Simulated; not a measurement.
Unnamed-code run on a (101) slab of W (cut from a parent of space group no. 229; 6 atoms in the cell): self-consistent single point

Computed with PBE, PAW files (plane waves; the unnamed code).

Input as run:

Input for the unnamed code:
```yaml
# W
crystal:
  lattice:
    - [3.105328, 0.000000, 0.000000]
    - [0.000000, 4.391598, 0.000000]
    - [0.000000, 0.000000, 14.483500]
  atoms:
    - { symbol: W, position: [0.000000, 0.750000, 0.345220] }
    - { symbol: W, position: [0.500000, 0.250000, 0.345220] }
    - { symbol: W, position: [0.000000, 0.250000, 0.500003] }
    - { symbol: W, position: [0.500000, 0.750000, 0.500003] }
    - { symbol: W, position: [0.000000, 0.750000, 0.654780] }
    - { symbol: W, position: [0.500000, 0.250000, 0.654780] }
basis:
  ecutwfc: 420.0 eV
kpoints:
  mp_grid:
    grid: [9, 6, 1]
hamiltonian:
  xc: pbe
  pseudopotentials:
    paw: { folder: ./paw }
    kind: paw
scf:
  occupations:
    method: fermi_dirac
    width: 0.05 eV
output:
  forces: true
  eigenvalues: true
  stress: true
```

Output (repeated stretches shortened):

```
WARN the atoms were moved onto the symmetric positions of the space group found under crystal.symmetry.tolerance 1.0e-5 (fractional …
WARN dft: RAYON_NUM_THREADS=1 ignored (pool sized by the plan → 1); use --threads N
Pseudopotentials: kind: paw
Pseudopotential: W, paw, valence charge 14
Crystal: 6 atoms, lattice volume = 197.517 Å³
Basis set: ecut = 420 eV, 3845 PW (Γ), exchange–correlation on 48×60×200 points (8 copies of the dense FFT grid, shifted against one another)
Bands: 51, of which v1, the nominal top of the filled ones, is band 42 counted from 1 (41 counted from 0)
Symmetry: 16 space group operations
Space group: Cmmm (ITA 65), of the structure as read, at distance tolerance 5.8e-5 Å
k-points: 20 of 54
Initial density: superposition of atomic densities (neutral atoms: chi_scale 0, normalization atom)
Initial wavefunctions: pseudopotential atomic-orbital guess
Eigensolver: davidson
Functional: x = pbe(κ = 0.804, μ = 0.2195149727645171), c = pbe(β = 0.06672455060314922)
SCF iter   1: F=—  HF=-62312.427863 eV  |F-HF|=—  |Δ(HF+E_count)|=         —  Δρ=4.86e-2  dr2=1.66e1  ethr=3.10e-3  ⟨swp⟩=8.8  Hψ=4787  notcnv=0
all-band conjugate gradients solve this SCF's bands
preconditioner: auto → LDOS
SCF iter   2: F=—  HF=-62310.212827 eV  |F-HF|=—  |Δ(HF+E_count)|=    2.22e0  Δρ=2.66e-2  dr2=2.92e0  ethr=3.10e-3  ⟨swp⟩=4.2  Hψ=2637  notcnv=0  defer=14
SCF iter   3: F=—  HF=-62309.757322 eV  |F-HF|=—  |Δ(HF+E_count)|=   4.56e-1  Δρ=7.27e-3  dr2=2.46e-1  ethr=3.10e-3  ⟨swp⟩=3.1  Hψ=2155  notcnv=0  defer=20
SCF iter   4: F=—  HF=-62309.704406 eV  |F-HF|=—  |Δ(HF+E_count)|=   5.29e-2  Δρ=1.91e-3  dr2=9.92e-3  ethr=2.93e-4  ⟨swp⟩=3.2  Hψ=2078  notcnv=0  defer=20
SCF iter   5: F=—  HF=-62309.705057 eV  |F-HF|=—  |Δ(HF+E_count)|=   6.50e-4  Δρ=5.66e-4  dr2=1.17e-3  ethr=1.18e-5  ⟨swp⟩=2.5  Hψ=1653  notcnv=0  defer=20
SCF iter   6: F=—  HF=-62309.705225 eV  |F-HF|=—  |Δ(HF+E_count)|=   1.69e-4  Δρ=1.50e-4  dr2=1.45e-4  ethr=1.39e-6  ⟨swp⟩=2.9  Hψ=1595  notcnv=0  defer=20
SCF iter   7: F=—  HF=-62309.705231 eV  |F-HF|=—  |Δ(HF+E_count)|=   5.31e-6  Δρ=4.85e-5  dr2=8.11e-6  ethr=1.73e-7  ⟨swp⟩=2.5  Hψ=1346  notcnv=0  defer=20
SCF iter   8: F=—  HF=-62309.705060 eV  |F-HF|=—  |Δ(HF+E_count)|=   1.70e-4  Δρ=1.05e-5  dr2=2.71e-7  ethr=9.65e-9  ⟨swp⟩=2.8  Hψ=1497  notcnv=0  defer=20
SCF iter   9: F=-62309.705061 eV  HF=-62309.705061 eV  |F-HF|=9.43e-9  |Δ(HF+E_count)|=   3.70e-7  Δρ=2.60e-6  dr2=1.93e-8  ethr=1.19e-10  ⟨swp⟩=14.6  Hψ=5077  notcnv=0
SCF 1 converged in 9 iterations: F = -62309.705061 eV  dr2 = 1.93e-8
SCF converged after 9 iterations
Free energy (F): -62309.705061 eV
Harris-Foulkes:  -62309.705061 eV  (|F-HF|=9.43e-9)
Internal energy: -62309.655464 eV  (E = F + TS)
E sigma→0 (E₀):  -62309.680262 eV
Entropy (-TS):   -0.049597 eV (-8.266 meV/atom)
Fermi energy:    8.308587 eV
--- Per-component energies (eV) ---
  E_band       = -1671.382460
  E_kinetic    = 2525.889070
  E_local      = -37434.315213  (includes V_loc(G=0)·N_el)
  E_nonlocal   = -149.914890
  E_hartree    = 17871.587546
  E_xc         = -1600.647775
  E_vxc        = -1380.497743  (∫ρ·V_xc dr)
  E_paw        = -51467.510348  (= ΣΔE_a)
  E_vpaw       = -975.728104  (= ΣTr[D̂ρ^β])
  E_aug_tail   = 0.000889  (compensation charges beyond the density's cutoff)
  E_ewald      = 7945.255257
  E_smearing   = -0.049597  (= −TS)
  E_closure    = -0.000000  (closes the sum)
  Σ components = -62309.705061   (vs F -62309.705061, Δ=0.00e0)
--- Forces (eV/Å), atoms counted from 1 ---
  atom   1  W      0.00000000     0.00000000     0.00821156
  atom   2  W      0.00000000     0.00000000     0.00821156
  atom   3  W      0.00000000     0.00000000     0.00000000
  atom   4  W     -0.00000000    -0.00000000     0.00000000
  atom   5  W      0.00000000     0.00000000    -0.00821156
  atom   6  W      0.00000000     0.00000000    -0.00821156
  max |Σ_I F_I| component: 1.73e-18 eV/Å
--- Stress (GPa, compression-positive) ---
       -0.389324       0.000000       0.000000
        0.000000       1.697019       0.000000
        0.000000       0.000000      -0.064988
  P = ⅓ Tr σ = 0.4142 GPa (4.142 kbar)
  The stress holds the Pulay correction. Without it, at fixed plane waves, as pw.x and ABINIT print it: P = 0.3707 GPa
--- Band table (eV; the first three rows and the last of 20) ---
  k-point 0: bands = ["-65.8267", "-65.6711", "-65.6036", "-65.5915", "-65.4566", "-65.4500", "-30.7669", "-30.5345", "-30.3498", "-30.2969", "-30.2327", "-30.1444", "-30.0072", "-29.8235", "-29.7753", "-29.7467", "-29.6767", "-29.5437", "-29.4691", [...]
  k-point 1: bands = ["-65.8164", "-65.6816", "-65.5938", "-65.5822", "-65.4666", "-65.4596", "-30.6823", "-30.5101", "-30.2829", "-30.2223", "-30.1971", "-30.1586", "-29.9968", "-29.7894", "-29.7882", "-29.7157", "-29.7137", "-29.5413", "-29.4949", [...]
  k-point 2: bands = ["-65.7880", "-65.7102", "-65.5671", "-65.5565", "-65.4936", "-65.4858", "-30.4498", "-30.4432", "-30.2637", "-30.0987", "-30.0303", "-30.0143", "-29.9825", "-29.8210", "-29.8209", "-29.7238", "-29.6954", "-29.6226", "-29.5449", [...]
  k-point 19: bands = ["-65.7287", "-65.7287", "-65.5192", "-65.5192", "-65.5189", "-65.5189", "-30.7455", "-30.7455", "-30.4661", "-30.4661", "-30.2825", "-30.2825", "-29.8977", "-29.8977", "-29.8309", "-29.8309", "-29.7577", "-29.7577", [...]
```

The run converged in 9 iterations.

The starting cell comes from a database of computed structures (which also holds hypothetical and non-ambient phases and stackings), without a prior relaxation at this level. The slab is cut from that crystal, and its faces are unrelaxed. Its lattice was rescaled in the plane by a random factor within 2.5 % of one. Spin-orbit coupling is off. Spin polarisation is off.
